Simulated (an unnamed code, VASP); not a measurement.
# HC2Cl (H-CC-Cl chair, 1 layer): VASP beside the unnamed code, part 2 of 2

Aim: how closely do two programs agree when they are given the same cell, functional and k mesh? Of the first pair: The structure shown is the start of the unnamed-code relaxation below; VASP solves that cell, so the two are compared at the walk's first step.

VASP 6.6.1 and the unnamed code.

So far: Set-up; the unnamed code: relaxation, PBE; VASP: single point, PBE, start cell, pair 1.

## Step 3: VASP: single point, PBE, start cell, pair 1 (continued)

Level of this step: PBE; plane waves and PAW (Cl, C, H) (VASP).

Numbers of over 12 decimals in the logs are rounded to 6 here.

From OUTCAR (step 3):

```text
ion  position               nearest neighbor table
   1  0.667  0.333  0.434-   2 1.78
   2  0.667  0.333  0.504-   3 1.53   3 1.53   3 1.53   1 1.78
   3  0.333  0.667  0.524-   4 1.07   2 1.53   2 1.53   2 1.53
   4  0.333  0.667  0.566-   3 1.07

  LATTYP: Found a hexagonal cell.
 ALAT       =     2.5080000000
 C/A-ratio  =    10.1103137959

 Subroutine GETGRP returns: Found  6 space group operations
 (whereof  6 operations were pure point group operations)

The static configuration has the point symmetry C_3v.

 Found     19 irreducible k-points:

   k-points           NKPTS =     19   k-points in BZ     NKDIM =     19   number of bands    NBANDS=     14

   dimension x,y,z NGX =    20 NGY =   20 NGZ =  192
   dimension x,y,z NGXF=    40 NGYF=   40 NGZF=  384

   ENCUT  =  520.0 eV  38.22 Ry    6.18 a.u.   4.66  4.66 47.15*2*pi/ulx,y,z

   NELECT =      16.0000    total number of electrons

 k-points in reciprocal lattice and weights: Automatic mesh
   0.00000000  0.00000000  0.00000000       0.007
   0.08333333  0.00000000  0.00000000       0.042
   0.16666667  0.00000000  0.00000000       0.042
   0.25000000  0.00000000  0.00000000       0.042
   0.33333333  0.00000000  0.00000000       0.042
   0.41666667  0.00000000  0.00000000       0.042
   0.50000000  0.00000000  0.00000000       0.021
   0.08333333  0.08333333  0.00000000       0.042
   0.16666667  0.08333333  0.00000000       0.083
[...]
0.33333333  0.25000000  0.00000000       0.083
   0.33333333  0.33333333  0.00000000       0.014

 dipolmoment           0.000000      0.000000     -0.008461 electrons x Angstroem

 average (electrostatic) potential at core
       1 -97.6512       2 -58.2337       3 -57.3874       4 -40.9173

 E-fermi :   0.2581

 k-point     1 :       0.0000    0.0000    0.0000
  band No.  band energies     occupation
    ...
      3     -13.0879      2.00000
      4      -7.7212      2.00000
      5      -4.1283      2.00000
      6      -4.1283      2.00000
      7      -0.4102      2.00000
      8       0.8928      0.00001
      9       0.8928      0.00001
     10       1.3108      0.00000
     11       2.3767      0.00000
     12       2.8306      0.00000
    ...

 k-point     2 :       0.0833    0.0000    0.0000
  band No.  band energies     occupation
    ...
      4      -7.6436      2.00000
      5      -4.9378      2.00000
      6      -4.4623      2.00000
      7      -0.4224      2.00000
      8       0.1357      1.84102
      9       0.6788      0.00044
     10       1.5413      0.00000
     11       2.5945      0.00000
     12       3.0450      0.00000
     13       3.2518      0.00000
    ...

 k-point     3 :       0.1667    0.0000    0.0000
  band No.  band energies     occupation
    ...
      4      -7.4972      2.00000
      5      -6.7891      2.00000
      6      -5.2332      2.00000
      7      -2.1855      2.00000
      8       0.1211      1.87869
      9       0.4442      0.04730
     10       1.9336      0.00000
     11       3.2342      0.00000
     12       3.5735      0.00000
     13       3.8848      0.00000
    ...

  Total       10.6784427     10.6784455      0.9571351      0.0000000      0.0000000     -0.0000000
  in kB      123.8627112    123.8627440     11.1021199      0.0000000      0.0000000     -0.0000000
  external PRESSURE =      86.2758584 kB  Pullay stress =       0.0000000 kB

  energy-cutoff  :      520.00
  volume of cell :      138.13
      direct lattice vectors                 reciprocal lattice vectors
     2.508000000  0.000000000  0.000000000     0.398724083  0.230203426  0.000000000
    -1.254000000  2.171992000  0.000000000     0.000000000  0.460406852  0.000000000
     0.000000000  0.000000000 25.356667000     0.000000000  0.000000000  0.039437360

 POSITION                                       TOTAL-FORCE (eV/Angst)
 -----------------------------------------------------------------------------------
      1.25400      0.72400     11.00000         0.000000     -0.000000     -0.012144
      1.25400      0.72400     12.78000        -0.000000     -0.000000      1.079418
      0.00000      1.44799     13.28667         0.000000      0.000000     -2.487127
      0.00000      1.44799     14.35667        -0.000000     -0.000000      1.419853
 -----------------------------------------------------------------------------------
    total drift:                               -0.000000      0.000585     -0.000063

  FREE ENERGIE OF THE ION-ELECTRON SYSTEM (eV)
  ---------------------------------------------------
  free  energy   TOTEN  =       -20.9221985798 eV

  energy  without entropy=      -20.9158647585  energy(sigma->0) =      -20.91903167

 vacuum level on the upper side and lower side of the slab         2.577         2.858

 total charge
# of ion       s       p       d       tot
------------------------------------------
    1        1.633   3.571   0.000   5.204
    2        0.829   1.675   0.000   2.504
    3        0.842   1.788   0.000   2.630
    4        0.663   0.053   0.000   0.716
--------------------------------------------------
tot          3.967   7.086   0.000  11.053

[... 3 further parts left out ...]
```

## Step 4: Differences

Known differences besides the potentials themselves: the cutoff is 420 eV in the unnamed code and 520 eV in VASP. Total energies have different zeros and are not compared.

Forces (eV/Å; atoms numbered as in POSCAR):

| atom | unnamed code x, y, z | VASP x, y, z |
| --- | --- | --- |
| Cl1 | 0.000, 0.000, -0.135 | 0.000, 0.000, -0.012 |
| C2 | 0.000, 0.000, 1.228 | 0.000, 0.000, 1.079 |
| C3 | 0.000, 0.000, -2.496 | 0.000, 0.000, -2.487 |
| H4 | 0.000, 0.000, 1.403 | 0.000, 0.000, 1.420 |

The forces differ by 56 meV/Å r.m.s., which is 6.3 % of the r.m.s. force of 0.884 eV/Å (both taken over all components). Where the cell holds vacuum, a pressure given here is an average over it and none of the material.

## Step 5: unnamed code: relaxation, PBE

This run makes the geometry at which the two programs are then compared.

The structure compared here is the end of the unnamed-code relaxation.

This is the run of step 2 again, met here at its other cell.

## Step 6: VASP: single point, PBE, cell relaxed in part, pair 2

The same cell, functional, mesh and smearing now go to VASP, with its own data sets.

File INCAR:

```
SYSTEM = HC2Cl
PREC = Accurate
ENCUT = 600
EDIFF = 1E-06
NELM = 120
ISMEAR = -1
SIGMA = 0.05
LREAL = .FALSE.
ALGO = Normal
GGA = PE
NBANDS = 14
LORBIT = 11
LWAVE = .FALSE.
LCHARG = .FALSE.
ISIF = 2
LDIPOL = .TRUE.
IDIPOL = 3
DIPOL = 0.5 0.5 0.507
LVHAR = .TRUE.
LASPH = .TRUE.
GGA_COMPAT = .FALSE.
EFERMI = MIDGAP
NELMDL = -8
```

File POSCAR:

```
HC2Cl
1.0
    2.7599104596      0.0000000000      0.0000000000
   -1.3799552298      2.3901525702      0.0000000000
    0.0000000000      0.0000000000     25.3566666667
Cl C H
1 2 1
Direct
    0.6666666667      0.3333333333      0.4346813943
    0.6666666667      0.3333333333      0.5042223877
    0.3333333333      0.6666666667      0.5227529512
    0.3333333333      0.6666666667      0.5663437927
```

File KPOINTS:

```
Automatic mesh
0
Gamma
12 12 1
0 0 0
```

Potentials, in the order of the species: Cl, C and H (PBE family, release 64).

On the command line:

```
$ mpirun -np 1 vasp_std
```

Output:

```text
[... set-up lines as in an earlier step ...]
 entering main loop
       N       E                     dE             d eps       ncg     rms          rms(c)
DAV:   1     0.144608327393E+03    0.14461E+03   -0.60211E+03   532   0.944E+02
DAV:   2    -0.403566256903E+01   -0.14864E+03   -0.13370E+03   922   0.178E+02
DAV:   3    -0.224564870681E+02   -0.18421E+02   -0.18001E+02   762   0.805E+01
DAV:   4    -0.229357225221E+02   -0.47924E+00   -0.47266E+00   758   0.149E+01
[...]
DAV:  25    -0.219546153472E+02   -0.21657E-05   -0.12454E-07   560   0.121E-03    0.205E-04
DAV:  26    -0.219546170157E+02   -0.16686E-05   -0.27769E-07   520   0.855E-04    0.111E-04
DAV:  27    -0.219546172210E+02   -0.20533E-06   -0.31229E-08   548   0.492E-04
   1 F= -.21954617E+02 E0= -.21954576E+02  d E =-.833782E-04
```

OUTCAR, selected parts (step 6):

```text
  Total       -0.0459165     -0.0459165     -0.2174463      0.0000000      0.0000000     -0.0000000
  in kB       -0.4398111     -0.4398111     -2.0828108      0.0000000      0.0000000     -0.0000000
  external PRESSURE =      -0.9874777 kB  Pullay stress =       0.0000000 kB

 POSITION                                       TOTAL-FORCE (eV/Angst)
 -----------------------------------------------------------------------------------
      1.37996      0.79672     11.02207         0.000000     -0.000000      0.112748
      1.37996      0.79672     12.78540        -0.000000      0.000000     -0.111245
     -0.00000      1.59344     13.25527         0.000000     -0.000000     -0.021579
     -0.00000      1.59344     14.36059         0.000000     -0.000000      0.020076
 -----------------------------------------------------------------------------------
    total drift:                               -0.000000      0.000000      0.000073

  FREE ENERGIE OF THE ION-ELECTRON SYSTEM (eV)
  ---------------------------------------------------
  free  energy   TOTEN  =       -21.9546172210 eV

  energy  without entropy=      -21.9545338428  energy(sigma->0) =      -21.95457553

[... 1 part as in an earlier step ...]

[... 2 further parts left out ...]
[key lines of the parts left out:]
E-fermi :  -0.1689
```

## Step 7: Differences

What differs besides the data sets and the points named for the pairs above, as far as they apply: the cutoff is 420 eV in the unnamed code and 600 eV in VASP; the unnamed code's pressure holds a Pulay correction, VASP's none. Total energies have different zeros and are not compared.

Both answers:

| quantity | unnamed code | VASP | difference |
| --- | --- | --- | --- |
| pressure (GPa) | 0.00 | -0.10 | +0.10 |
| gap on the k mesh (eV) | 0.504 | 0.533 | -0.029 |

Forces (eV/Å; atoms numbered as in POSCAR):

| atom | unnamed code x, y, z | VASP x, y, z |
| --- | --- | --- |
| Cl1 | 0.000, 0.000, 0.000 | 0.000, 0.000, 0.113 |
| C2 | 0.000, 0.000, 0.000 | 0.000, 0.000, -0.111 |
| C3 | 0.000, 0.000, 0.000 | 0.000, 0.000, -0.022 |
| H4 | 0.000, 0.000, 0.000 | 0.000, 0.000, 0.020 |

The forces differ by 47 meV/Å r.m.s., where the r.m.s. force is 0.000 eV/Å in the unnamed code and 0.047 eV/Å in VASP: the atoms lie near their places of rest in the unnamed code, so a percentage would say little (all taken over all components). A gap on the mesh is an upper bound, since the band edges may lie between its points. Where the cell holds vacuum, a pressure given here is an average over it and none of the material.

## Step 8: What came out

```yaml
r_m_s_force_difference_single_point_pbe_start_cell_pair_1: 6.3 % of the r.m.s. force
r_m_s_force_difference_single_point_pbe_cell_relaxed_in_part_pair_2: 47 meV/Å
```

In words: The r.m.s. force difference is 47 meV/Å (single point, PBE, cell relaxed in part, pair 2), beyond the 12 meV/Å picked in this series as the mark of a large difference. What causes the difference of the single point, PBE, start cell, pair 1 pair stays open here. What causes the difference of the single point, PBE, cell relaxed in part, pair 2 pair stays open here. Such differences can come from data sets, numerical settings and the points named under the comparisons, not from the functional's error against experiment.

[Lines on the potential files, build, host, timing and source positions are cut from VASP's logs without a mark.]

[Logs are printed without paths, hosts, clocks, repeated set-up lines and the standing remarks that a program may print on its own settings, such as how far it seeks lower states.]

[Hosts, paths, dates, database ids (printed as entryN), source tags and the programs' standing remarks are cut or masked in the printed files.]

[VASP runs that did not converge can be left out without a line of their own.]
